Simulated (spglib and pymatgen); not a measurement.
Space group Fm-3m (No. 225); a = 10.7555 Å, b = 10.7555 Å, c = 10.7555 Å, α = 90.00°, β = 90.00°, γ = 90.00°

```csv
atom,site,symmetry,x,y,z
Cs,8c,-43m,0.2500,0.2500,0.2500
Li,4b,m-3m,0.5000,0.5000,0.5000
Bi,4a,m-3m,0.0000,0.0000,0.0000
Cl,24e,4m.m,0.0000,0.0000,0.2537
```

**Question.** Generate every atomic position in the conventional cell.

**Answer.** 40 atoms, in fractional coordinates:

```csv
atom,x,y,z
Cs,0.2500,0.2500,0.2500
Cs,0.2500,0.2500,0.7500
Cs,0.2500,0.7500,0.2500
Cs,0.2500,0.7500,0.7500
Cs,0.7500,0.2500,0.2500
Cs,0.7500,0.2500,0.7500
Cs,0.7500,0.7500,0.2500
Cs,0.7500,0.7500,0.7500
Li,0.0000,0.0000,0.5000
Li,0.0000,0.5000,0.0000
Li,0.5000,0.0000,0.0000
Li,0.5000,0.5000,0.5000
Bi,0.0000,0.0000,0.0000
Bi,0.0000,0.5000,0.5000
Bi,0.5000,0.0000,0.5000
Bi,0.5000,0.5000,0.0000
Cl,0.0000,0.0000,0.2537
Cl,0.0000,0.0000,0.7463
Cl,0.0000,0.2463,0.5000
Cl,0.0000,0.2537,0.0000
Cl,0.0000,0.5000,0.2463
Cl,0.0000,0.5000,0.7537
Cl,0.0000,0.7463,0.0000
Cl,0.0000,0.7537,0.5000
Cl,0.2463,0.0000,0.5000
Cl,0.2463,0.5000,0.0000
Cl,0.2537,0.0000,0.0000
Cl,0.2537,0.5000,0.5000
Cl,0.5000,0.0000,0.2463
Cl,0.5000,0.0000,0.7537
Cl,0.5000,0.2463,0.0000
Cl,0.5000,0.2537,0.5000
Cl,0.5000,0.5000,0.2537
Cl,0.5000,0.5000,0.7463
Cl,0.5000,0.7463,0.5000
Cl,0.5000,0.7537,0.0000
Cl,0.7463,0.0000,0.0000
Cl,0.7463,0.5000,0.5000
Cl,0.7537,0.0000,0.5000
Cl,0.7537,0.5000,0.0000
```

The structure is the DFT-relaxed one (GGA, GGA+U or r2SCAN) of Materials Project entry mp-1111851. Analysis: spglib and pymatgen, 0.01 Å.
